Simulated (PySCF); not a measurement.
Gas-phase reaction: NH₃ + SiF₄ = SiF₄.NH₃

Computed with PySCF and rigid-rotor harmonic-oscillator thermochemistry at 1 bar. † marks an energy on the PBE0/def2-TZVP geometry and frequencies. MP2 and CCSD(T) freeze the core. All species are closed-shell singlets. Adducts (SiF₄.NH₃) have no counterpoise correction, and HF, PBE, BLYP, B3LYP and PBE0 lack dispersion. SiF₄.NH₃: computed as isolated molecules; such fragments, hydroxides, amides, oligomers or adducts are transient or little studied in the gas. MP2 isn't extrapolated to the basis-set limit; its ΔH°(298 K) is -61.4 kJ in def2-SVP and -27.7 kJ in def2-TZVPP. CCSD(T) isn't extrapolated to the basis-set limit. The harmonic model lacks anharmonicity and excited electronic states, which grow with temperature; levels with a mode under 35 cm⁻¹ are left out. Internal rotation in SiF₄.NH₃ is treated as a harmonic vibration of one conformer, which makes the entropy rough.

ΔH° and ΔS° at 298 K: BLYP/def2-TZVP† -10 kJ, -136 J/K; CCSD(T)/def2-SVP† -61 kJ, -136 J/K; MP2/def2-SVP† -61 kJ, -136 J/K; LDA/def2-TZVP† -72 kJ, -136 J/K.

Question: With the heat capacities included, give log10 K (1 bar) at 1200, 1400, 1800, 2000, 2500 K from BLYP/def2-TZVP†, CCSD(T)/def2-SVP†, MP2/def2-SVP†, LDA/def2-TZVP†.

Answer: 
| T (K) | BLYP/def2-TZVP† | CCSD(T)/def2-SVP† | MP2/def2-SVP† | LDA/def2-TZVP† |
|---|---|---|---|---|
| 1200 | -6.3 | -4.1 | -4.1 | -3.6 |
| 1400 | -6.3 | -4.4 | -4.4 | -4.0 |
| 1800 | -6.2 | -4.8 | -4.7 | -4.4 |
| 2000 | -6.2 | -4.9 | -4.9 | -4.6 |
| 2500 | -6.1 | -5.0 | -5.0 | -4.8 |
